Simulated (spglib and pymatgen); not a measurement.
```cif
data_As2Bi2Mn2O10
_chemical_formula_sum 'Mn2 Bi2 As2 O10'
_space_group_name_H-M_alt 'P-1'
_space_group_IT_number 2
_space_group_name_Hall '-P 1'
_cell_length_a 5.47440
_cell_length_b 7.01101
_cell_length_c 7.03509
_cell_angle_alpha 109.338
_cell_angle_beta 96.676
_cell_angle_gamma 108.992
loop_
_atom_site_label
_atom_site_type_symbol
_atom_site_symmetry_multiplicity
_atom_site_Wyckoff_symbol
_atom_site_fract_x
_atom_site_fract_y
_atom_site_fract_z
_atom_site_occupancy
Mn1 Mn 2 i 0.32700 0.21680 0.36720 1
Bi1 Bi 2 i 0.09180 0.52810 0.75520 1
As1 As 2 i 0.34960 0.11880 0.82240 1
O1 O 2 i 0.26470 0.54670 0.50110 1
O2 O 2 i 0.43150 0.29190 0.08310 1
O3 O 2 i 0.22275 0.22580 0.66345 1
O4 O 2 i 0.63290 0.09230 0.76030 1
O5 O 2 i 0.90640 0.12580 0.21800 1
```

Problem. Decompose the zone-centre vibrations into irreducible representations and say which are IR or Raman active.

Solution. Point group -1, 16 atoms in the primitive cell, 48 modes. Γ = 24Ag + 24Au. Acoustic: 3Au. IR active: 21Au. Raman active: 24Ag. Silent: none. (Labels as in phonopy's character tables, standard setting.)

Coordinates from mp-554839 of the Materials Project (computed, not measured). (spglib and pymatgen; tolerance 0.01 Å.)
